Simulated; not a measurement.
Cartesian coordinates (Å):
SMILES: [NaH]
```xyz
2

Na     0.9459     0.0000     0.0000
H     -0.9459     0.0000     0.0000
```
Charge 0, multiplicity 1.

Computed with frozen-core CCSD(T)/def2-TZVPP // PBE0-D3(BJ)/def2-TZVP.

- HF energy: -162.38584 Ha
- MP2 correlation energy: -0.19020 Ha

### Question
Estimate the CCSD correlation energy, the (T) correction, the total energy and the T1 diagnostic.

### Answer

The CCSD correlation energy is -0.20404 Ha. The (T) correction is -0.00242 Ha, the CCSD(T) total energy comes out as -162.59230 Ha and the T1 diagnostic comes out as 0.014.
